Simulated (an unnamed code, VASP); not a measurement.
## SnTe2 (2H SnTe2 monolayer) in two plane-wave programs

One calculation is typed for both programs; each brings its own data sets. How far apart do they land? The structure shown is the start of the unnamed-code relaxation below; VASP solves that cell, so the two are compared at the walk's first step.

Calculated with the unnamed code; plane waves, with VASP 6.6.1 beside it; PBE.

**1. Starting point**

The cell holds 3 atoms: 1 Sn and 2 Te. Its edges and angles: a = 3.746 Å, b = 3.746 Å, c = 16.590 Å, α = 90.0°, β = 90.0°, γ = 120.0°. As first built, before any earlier steps moved the atoms or strained the cell (in the runner's words): own sheet built from covalent radii; start for a relaxation. Vacuum lies along c.

**2. The unnamed code: relaxation, PBE**

The unnamed code runs on its PAW soft_1 files.

The two programs are compared at the cell with which this relaxation starts, whose forces are those of its first step.

File input.yaml:

```yaml
crystal:
  lattice:
    - [3.7461273074, 0.0, 0.0]
    - [-1.8730636537, 3.244241414, 0.0]
    - [0.0, 0.0, 16.59]
  atoms:
    - { symbol: Sn, position: [0.0, 0.0, 0.5] }
    - { symbol: Te, position: [0.3333333333, 0.6666666667, 0.6337380371] }
    - { symbol: Te, position: [0.3333333333, 0.6666666667, 0.3662619629] }
kpoints:
  mp_grid: { grid: [7, 7, 1] }
scf:
  occupations: { method: fermi_dirac, width: 0.05 }
  max_iter: 100
  lower_state_search: "off"
hamiltonian:
  xc: pbe
  pseudopotentials: { kind: paw, paw: { folder: soft_1 } }
relax:
  adjacent_minimum: "off"
  f_tol: 0.01
  max_steps: 60
  cell: { fix: [c, alpha, beta] }
```

Launch:

```sh
> dft run input.yaml --threads 4 --pin off --max-ram 10240MiB --backend cpu --events-out ev --progress --plain --runs-dir out
```

Numbers of over 12 decimals in the logs are rounded to 6 here.

Log:

```text
Engine: dft, aarch64-unknown-linux-gnu
Pseudopotentials: kind: paw
Pseudopotential: Sn, paw, valence charge 14, recommended cutoff 420 eV (normal), soft_1/Sn.paw
Pseudopotential: Te, paw, valence charge 16, recommended cutoff 420 eV (normal), soft_1/Te.paw
Functional definition: PBE
  parameter kappa = 0.804
  parameter beta = 0.066725
  exchange = pbe_x(kappa = kappa, mu = beta*pi^2/3)
  correlation = pbe_c(beta = beta)
Crystal: 3 atoms, lattice volume = 201.624 Å³
Basis set: ecut = 420 eV, 3967 PW (Γ), exchange–correlation on 54×54×240 points (8 copies of the dense FFT grid, shifted against one another)
Bands: 28, of which v1, the nominal top of the filled ones, is band 23 counted from 1 (22 counted from 0)
Symmetry: 12 space group operations
Space group: P-6m2 (ITA 187), of the structure as read, at distance tolerance 5.9e-5 Å
k-points: 8 of 49 (time reversal used)
Non-local potential: Sn, projectors of the file, l = 0: 2, l = 1: 2, l = 2: 2, l = 3: 1
Non-local potential: Te, projectors of the file, l = 0: 2, l = 1: 2, l = 2: 2, l = 3: 1
PAW form: soft (Blöchl's): semilocal exchange-correlation on the pseudo side does not see the compensation charge
PAW one-centre angular grid: Sn, 590 points (default); XC on 64 Gauss nodes
PAW one-centre angular grid: Te, 590 points (default); XC on 64 Gauss nodes
Initial density: superposition of atomic densities (neutral atoms: chi_scale 0, normalization atom)
Initial wavefunctions: pseudopotential atomic-orbital guess
Functional: x = pbe(κ = 0.804, μ = 0.219515), c = pbe(β = 0.066725)
iter 1 solved again at ethr=4.22e-4 eV; its pass at ethr=3.10e-3 eV (dr2=1.94e-1 eV) is discarded
SCF iter   1: F=—  HF=-19984.080176 eV  |F-HF|=—  |Δ(HF+E_count)|=         —  Δρ=8.01e-3  dr2=2.02e-1  ethr=4.22e-4  ⟨swp⟩=1.0  Hψ=1472  notcnv=0
preconditioner: auto → LDOS  [metal: Δε(μ)=0.112 eV  Ē_g=8.017 eV  σ=0.050 eV  W_gap=0.47  n_scr=40 (ndim 8)  ℏωp=10.5 eV  f_vac=0.505  D(μ)=2.41/eV (n_scr^D=6)  β→1.0]
SCF iter   2: F=—  HF=-19984.033405 eV  |F-HF|=—  |Δ(HF+E_count)|=   4.68e-2  Δρ=2.94e-3  dr2=1.70e-2  ethr=4.22e-4  ⟨swp⟩=3.5  Hψ=440  notcnv=0
SCF iter   3: F=—  HF=-19984.035373 eV  |F-HF|=—  |Δ(HF+E_count)|=   1.97e-3  Δρ=1.53e-3  dr2=9.81e-3  ethr=3.70e-5  ⟨swp⟩=3.0  Hψ=467  notcnv=0
SCF iter   4: F=—  HF=-19984.033255 eV  |F-HF|=—  |Δ(HF+E_count)|=   2.12e-3  Δρ=6.21e-4  dr2=9.60e-4  ethr=2.13e-5  ⟨swp⟩=2.5  Hψ=343  notcnv=0
SCF iter   5: F=—  HF=-19984.032909 eV  |F-HF|=—  |Δ(HF+E_count)|=   3.46e-4  Δρ=1.25e-4  dr2=7.85e-5  ethr=2.09e-6  ⟨swp⟩=2.8  Hψ=437  notcnv=0
SCF iter   6: F=—  HF=-19984.032917 eV  |F-HF|=—  |Δ(HF+E_count)|=   7.99e-6  Δρ=2.26e-5  dr2=1.60e-6  ethr=1.71e-7  ⟨swp⟩=3.0  Hψ=420  notcnv=0
SCF iter   7: F=-19984.032917 eV  HF=-19984.032917 eV  |F-HF|=1.29e-8  |Δ(HF+E_count)|=   4.10e-7  Δρ=4.15e-6  dr2=4.15e-8  ethr=2.17e-10  ⟨swp⟩=3.9  Hψ=1035  notcnv=0
SCF 1 converged in 7 iterations: F = -19984.032917 eV  dr2 = 4.15e-8
  greatest PAW one-centre occupation: 0.998 electrons in one spin orbital (limit 2), on the Te atom at site 2 (counted from 0), in its partial waves of l = 2
relax step   1: F+E_penalty+E_count = -19984.03291730 eV  Δ(F+E_penalty+E_count) = +0.000e0 eV  max|allowed force component| = 1.208e-1 eV/Å  Δτ_max = 0.0000 Å  P = +0.009 GPa  Ω = 201.624 Å³  fix = [c, alpha, beta]  reactions: c -0.426 GPa  (7 SCF iters, dr2 threshold 1.00e-7 eV, accepted)
[...]
relax step   2: F+E_penalty+E_count = -19984.03701262 eV  Δ(F+E_penalty+E_count) = -4.095e-3 eV  max|allowed force component| = 9.728e-2 eV/Å  Δτ_max = 0.0565 Å  P = +0.241 GPa  Ω = 204.804 Å³  energy of the carried Pulay correction = -1.835e-4 eV  fix = [c, alpha, beta]  reactions: c +0.330 GPa  (5 SCF iters, dr2 threshold 3.00e-7 eV, accepted)
[...]
relax step   3: F+E_penalty+E_count = -19984.03922303 eV  Δ(F+E_penalty+E_count) = -2.210e-3 eV  max|allowed force component| = 1.898e-2 eV/Å  Δτ_max = 0.0164 Å  P = +0.051 GPa  Ω = 205.235 Å³  energy of the carried Pulay correction = -2.081e-4 eV  fix = [c, alpha, beta]  reactions: c +0.065 GPa  (4 SCF iters, dr2 threshold 3.00e-7 eV, accepted)
[...]
relax step   4: F+E_penalty+E_count = -19984.03930697 eV  Δ(F+E_penalty+E_count) = -8.394e-5 eV  max|allowed force component| = 5.705e-4 eV/Å  Δτ_max = 0.0037 Å  P = +0.003 GPa  Ω = 205.404 Å³  energy of the carried Pulay correction = -2.177e-4 eV  fix = [c, alpha, beta]  reactions: c -0.001 GPa  (4 SCF iters, dr2 threshold 2.25e-8 eV, accepted)
[...]
relax step   5: F+E_penalty+E_count = -19984.03954043 eV  Δ(F+E_penalty+E_count) = -2.335e-4 eV  max|allowed force component| = 5.836e-4 eV/Å  Δτ_max = 0.0000 Å  P = +0.002 GPa  Ω = 205.404 Å³  fix = [c, alpha, beta]  reactions: c -0.002 GPa  stress off target by 4.20e-3 GPa on what of the cell is left free  SCF on the basis re-selected at this cell (its energy is not comparable with the rows above)  (6 SCF iters)
basis re-selected at this cell: Δ(F+E_penalty+E_count) = -2.335e-4 eV, ΔP = -0.000 GPa vs the last step (what re-selecting the basis moved, of the pressure what is left beyond the Pulay correction that the steps carried, after the strain that the cell walked since its last selection, with what the two solves' SCF thresholds leave and, on support functions, any second-order correction that the steps lacked; it is no m [...]
SCF converged after 6 iterations
Free energy (F): -19984.039540 eV
Harris-Foulkes:  -19984.039540 eV  (|F-HF|=2.07e-10)
Internal energy: -19984.016264 eV  (E = F + TS)
E sigma→0 (E₀):  -19984.027902 eV
Entropy (-TS):   -0.023276 eV (-7.759 meV/atom)
Fermi energy:    1.453753 eV
--- Per-component energies (eV) ---
  E_band       = -953.788819
  E_kinetic    = 508.989127
  E_local      = -19839.104134  (includes V_loc(G=0)·N_el)
  E_nonlocal   = 274.988998
  E_hartree    = 9746.640439
  E_xc         = -369.564716
  E_vxc        = -282.188578  (∫ρ·V_xc dr)
  E_paw        = -13708.557576  (= ΣΔE_a)
  E_vpaw       = -1109.755666  (= ΣTr[D̂ρ^β])
  E_aug_tail   = 0.000471  (compensation charges beyond the density's cutoff)
  E_ewald      = 3402.591126
  E_smearing   = -0.023276  (= −TS)
  E_closure    = -0.000000  (closes the sum)
  Σ components = -19984.039540   (vs F -19984.039540, Δ=0.00e0)
--- Forces (eV/Å), atoms counted from 1 ---
  atom   1  Sn    -0.00000000    -0.00000000    -0.00000000
  atom   2  Te     0.00000000     0.00000000    -0.00058357
  atom   3  Te     0.00000000     0.00000000     0.00058357
  max |Σ_I F_I| component: 1.06e-16 eV/Å
--- Stress (GPa, compression-positive) ---
        0.004196       0.000000       0.000000
       -0.000000       0.004196      -0.000000
        0.000000      -0.000000      -0.001886
  P = ⅓ Tr σ = 0.0022 GPa (0.022 kbar)
--- Relaxed structure (4 steps of the walk, 4 accepted, 1 SCFs on fresh bases) ---
  F+E_penalty+E_count = -19984.03954043 eV   max|allowed force component| = 5.836e-4 eV/Å   (the final SCF, on the basis selected at the relaxed cell)
  cell:  # Å, volume = 205.4041 Å³
    - [3.781082, 3.880748047949658e-18, 0.0]
    - [-1.890541, 3.274513, 0.0]
    - [0.0, 0.0, 16.59]
  atoms:
    - { symbol: Sn, position: [0, -2.878355989888598e-17, 0.500000] }
    - { symbol: Te, position: [0.333333, 0.666667, 0.631543] }
    - { symbol: Te, position: [0.333333, 0.666667, 0.368457] }
```

Run time: 3.8 s. Hardware: 4 threads of Arm Neoverse V2, shared host; peak memory 0.48 GiB.

**3. VASP: single point, PBE, start cell**

The same cell, functional, mesh and smearing now go to VASP, with its own data sets.

Lines of VASP's logs that name or quote its potential files are left out.

File INCAR:

```
SYSTEM = SnTe2
PREC = Accurate
ENCUT = 400
EDIFF = 1E-06
NELM = 120
ISMEAR = -1
SIGMA = 0.05
LREAL = .FALSE.
ALGO = Normal
GGA = PE
NBANDS = 19
LORBIT = 11
LWAVE = .FALSE.
LCHARG = .FALSE.
ISIF = 2
LASPH = .TRUE.
GGA_COMPAT = .FALSE.
```

File POSCAR:

```
SnTe2
1.0
    3.7461270000      0.0000000000      0.0000000000
   -1.8730640000      3.2442410000      0.0000000000
    0.0000000000      0.0000000000     16.5900000000
Sn Te
1 2
Direct
    0.0000000000      0.0000000000      0.5000000000
    0.3333333333      0.6666666667      0.6337380350
    0.3333333333      0.6666666667      0.3662619650
```

File KPOINTS:

```
Automatic mesh
0
Gamma
7 7 1
0 0 0
```

Potentials, in the order of the species: Sn_d and Te (PBE family, release 64).

Launch:

```sh
> mpirun -np 1 vasp_std
```

Log:

```text
[banner, memory and clock lines left out]
running    1 mpi-ranks, on    1 nodes
 distrk:  each k-point on    1 cores,    1 groups
 distr:  one band on    1 cores,    1 groups

 POSCAR found type information on POSCAR SnTe
 POSCAR found :  2 types and       3 ions
 LDA part: xc-table for (Slater+PW92), standard interpolation
 POSCAR, INCAR and KPOINTS ok, starting setup
 FFT: planning ... GRIDC
 FFT: planning ... GRID_SOFT
 FFT: planning ... GRID
 WAVECAR not read
 entering main loop
       N       E                     dE             d eps       ncg     rms          rms(c)
DAV:   1     0.154218603270E+03    0.15422E+03   -0.10179E+04   320   0.100E+03
DAV:   2     0.417730788691E+01   -0.15004E+03   -0.14731E+03   396   0.228E+02
DAV:   3    -0.926373911759E+01   -0.13441E+02   -0.13328E+02   373   0.849E+01
DAV:   4    -0.980001543147E+01   -0.53628E+00   -0.53575E+00   423   0.181E+01
DAV:   5    -0.981253597348E+01   -0.12521E-01   -0.12519E-01   465   0.266E+00    0.650E+00
DAV:   6    -0.977774160253E+01    0.34794E-01   -0.46869E-02   393   0.213E+00    0.386E+00
DAV:   7    -0.976521843356E+01    0.12523E-01   -0.53593E-02   363   0.169E+00    0.188E-01
DAV:   8    -0.976500395509E+01    0.21448E-03   -0.62747E-03   352   0.639E-01    0.230E-01
DAV:   9    -0.976480032231E+01    0.20363E-03   -0.39897E-04   463   0.145E-01    0.112E-01
DAV:  11    -0.976453864108E+01    0.61367E-04   -0.59004E-05   350   0.329E-02    0.125E-02
DAV:  12    -0.976455611781E+01   -0.17477E-04   -0.89119E-05   307   0.336E-02    0.196E-02
DAV:  13    -0.976462491405E+01   -0.68796E-04   -0.15159E-05   333   0.156E-02    0.131E-02
DAV:  14    -0.976467604861E+01   -0.51135E-04   -0.30389E-06   288   0.962E-03    0.741E-03
DAV:  15    -0.976471461010E+01   -0.38561E-04   -0.11265E-06   283   0.655E-03    0.241E-03
DAV:  16    -0.976473084614E+01   -0.16236E-04   -0.37351E-07   272   0.217E-03    0.219E-03
DAV:  17    -0.976473667238E+01   -0.58262E-05   -0.19031E-07   272   0.204E-03    0.115E-03
DAV:  18    -0.976473704129E+01   -0.36891E-06   -0.94760E-09   276   0.534E-04
   1 F= -.97647370E+01 E0= -.97557845E+01  d E =-.179051E-01
```

OUTCAR, selected parts (step 3):

```text
ion  position               nearest neighbor table
   1  0.000  0.000  0.500-   2 3.10   3 3.10   2 3.10   3 3.10   2 3.10   3 3.10
   2  0.333  0.667  0.634-   1 3.10   1 3.10   1 3.10
   3  0.333  0.667  0.366-   1 3.10   1 3.10   1 3.10

  LATTYP: Found a hexagonal cell.
 ALAT       =     3.7461270000
 C/A-ratio  =     4.4285738311

 Subroutine GETGRP returns: Found 12 space group operations
 (whereof 12 operations were pure point group operations)

The static configuration has the point symmetry D_3h.

 Found      8 irreducible k-points:

   k-points           NKPTS =      8   k-points in BZ     NKDIM =      8   number of bands    NBANDS=     19

   dimension x,y,z NGX =    24 NGY =   24 NGZ =  108
   dimension x,y,z NGXF=    48 NGYF=   48 NGZF=  216

   ENCUT  =  400.0 eV  29.40 Ry    5.42 a.u.   6.11  6.11 27.05*2*pi/ulx,y,z

   NELECT =      26.0000    total number of electrons

 k-points in reciprocal lattice and weights: Automatic mesh
   0.00000000  0.00000000  0.00000000       0.020
   0.14285714  0.00000000  0.00000000       0.122
   0.28571429 -0.00000000  0.00000000       0.122
   0.42857143  0.00000000  0.00000000       0.122
   0.14285714  0.14285714  0.00000000       0.122
   0.28571429  0.14285714  0.00000000       0.245
   0.42857143  0.14285714  0.00000000       0.122
   0.28571429  0.28571429  0.00000000       0.122

 average (electrostatic) potential at core
       1-106.6560       2 -94.0525       3 -94.0525

 E-fermi :   0.3111

 k-point     1 :       0.0000    0.0000    0.0000
  band No.  band energies     occupation
    ...
      5     -20.9969      2.00000
      6     -11.9838      2.00000
      7     -11.2653      2.00000
      8      -6.9264      2.00000
      9      -2.7459      2.00000
     10       0.6136      0.00470
     11       1.1627      0.00000
     12       1.1627      0.00000
     13       1.5567      0.00000
     14       1.5567      0.00000
    ...

 k-point     2 :       0.1429    0.0000    0.0000
  band No.  band energies     occupation
    ...
      7     -11.0571      2.00000
      8      -6.7472      2.00000
      9      -2.5335      2.00000
     10      -0.7263      2.00000
     11       0.0862      1.97797
     12       0.6845      0.00114
     13       1.1430      0.00000
     14       1.2496      0.00000
     15       3.4490      0.00000
     16       4.6583      0.00000
    ...

 k-point     3 :       0.2857   -0.0000    0.0000
  band No.  band energies     occupation
    ...
      8      -6.3781      2.00000
      9      -2.7551      2.00000
     10      -2.5062      2.00000
     11      -1.4834      2.00000
     12      -0.0973      1.99943
     13       0.4678      0.08331
     14       0.6800      0.00125
     15       2.3422      0.00000
     16       4.3205      0.00000
     17       4.5058      0.00000
    ...

  Total        0.2548576      0.2548575     -0.5367178     -0.0000000      0.0000000      0.0000000
  in kB        2.0251915      2.0251914     -4.2649560     -0.0000003      0.0000000      0.0000000
  external PRESSURE =      -0.0715244 kB  Pullay stress =       0.0000000 kB

  energy-cutoff  :      400.00
  volume of cell :      201.62
      direct lattice vectors                 reciprocal lattice vectors
     3.746127000  0.000000000  0.000000000     0.266942365  0.154119294  0.000000000
    -1.873064000  3.244241000  0.000000000     0.000000000  0.308238506  0.000000000
     0.000000000  0.000000000 16.590000000     0.000000000  0.000000000  0.060277275

 POSITION                                       TOTAL-FORCE (eV/Angst)
 -----------------------------------------------------------------------------------
      0.00000      0.00000      8.29500         0.000000     -0.000000      0.000000
     -0.00000      2.16283     10.51371        -0.000000      0.000000     -0.115295
     -0.00000      2.16283      6.07629        -0.000000      0.000000      0.115295
 -----------------------------------------------------------------------------------
    total drift:                                0.000004     -0.000001      0.000000

  FREE ENERGIE OF THE ION-ELECTRON SYSTEM (eV)
  ---------------------------------------------------
  free  energy   TOTEN  =        -9.7647370413 eV

  energy  without entropy=       -9.7468319743  energy(sigma->0) =       -9.75578451

 total charge
# of ion       s       p       d       tot
------------------------------------------
    1        1.295   0.831  10.002  12.128
    2        1.416   1.842   0.026   3.284
    3        1.416   1.842   0.026   3.284
--------------------------------------------------
tot          4.127   4.514  10.055  18.696

[... 3 further parts left out ...]
```

**4. Differences**

Known differences besides the potentials themselves: the data sets hold 46 valence electrons in the unnamed code (on its PAW soft_1 files) and 26 in VASP; the cutoff is 420 eV in the unnamed code and 400 eV in VASP. Total energies have different zeros and are not compared.

Forces (eV/Å; atoms numbered as in POSCAR):

| atom | unnamed code x, y, z | VASP x, y, z |
| --- | --- | --- |
| Sn1 | 0.000, 0.000, 0.000 | 0.000, 0.000, 0.000 |
| Te2 | 0.000, 0.000, -0.121 | 0.000, 0.000, -0.115 |
| Te3 | 0.000, 0.000, 0.121 | 0.000, 0.000, 0.115 |

The forces differ by 2.6 meV/Å r.m.s., which is 4.8 % of the r.m.s. force of 0.054 eV/Å (both taken over all components). Where the cell holds vacuum, a pressure given here is an average over it and none of the material.

**5. Results**

| Property | Result |
| --- | --- |
| r.m.s. force difference (single point, PBE, start cell) | 2.6 meV/Å |

In words: The r.m.s. force difference is 2.6 meV/Å (single point, PBE, start cell), within the 12 meV/Å picked in this series as the mark of a large difference. The data sets hold unlike numbers of valence electrons (46 in the unnamed code and 26 in VASP), so part of the differences may come from the potentials. Such differences can come from data sets, numerical settings and the points named under the comparisons, not from the functional's error against experiment.

[Lines on the potential files, build, host, timing and source positions are cut from VASP's logs without a mark.]

[Logs are printed without paths, hosts, clocks, repeated set-up lines and the standing remarks that a program may print on its own settings, such as how far it seeks lower states.]

[Hosts, paths, dates, database ids (printed as entryN), source tags and the programs' standing remarks are cut or masked in the printed files.]

[VASP runs that did not converge can be left out without a line of their own.]
